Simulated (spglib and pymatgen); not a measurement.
Space group P2₁/m (No. 11); a = 4.758 Å, b = 5.735 Å, c = 9.963 Å, α = γ = 90.00°, β = 103.62°

```json
[
 {"atom": "Cu", "site": "2a", "symmetry": "-1", "x": "0.0000", "y": "0.0000", "z": "0.0000"},
 {"atom": "H", "site": "2e", "symmetry": "m", "x": "0.4486", "y": "0.2500", "z": "0.0573"},
 {"atom": "H", "site": "2e", "symmetry": "m", "x": "0.3847", "y": "0.7500", "z": "0.1319"},
 {"atom": "Pb", "site": "2e", "symmetry": "m", "x": "0.3192", "y": "0.2500", "z": "0.3412"},
 {"atom": "S", "site": "2e", "symmetry": "m", "x": "0.1128", "y": "0.2500", "z": "0.6667"},
 {"atom": "O", "site": "2e", "symmetry": "m", "x": "0.0689", "y": "0.7500", "z": "0.4757"},
 {"atom": "O", "site": "2e", "symmetry": "m", "x": "0.4274", "y": "0.2500", "z": "0.6670"},
 {"atom": "O", "site": "4f", "symmetry": "1", "x": "0.0547", "y": "0.0368", "z": "0.7444"},
 {"atom": "O", "site": "2e", "symmetry": "m", "x": "0.2874", "y": "0.7500", "z": "0.0330"},
 {"atom": "O", "site": "2e", "symmetry": "m", "x": "0.2681", "y": "0.2500", "z": "0.0939"}
]
```

### Question
How many optical modes are there at Γ, of which symmetry, and which show in IR and Raman spectra?

### Answer
Point group 2/m, 22 atoms in the primitive cell, 66 modes. Γ = 19Ag + 11Bg + 14Au + 22Bu. Acoustic: Au + 2Bu. IR active: 13Au + 20Bu. Raman active: 19Ag + 11Bg. Silent: none. (Labels as in phonopy's character tables, standard setting.)

Structure: Materials Project mp-1191652, relaxed with DFT. (spglib and pymatgen; tolerance 0.01 Å.)
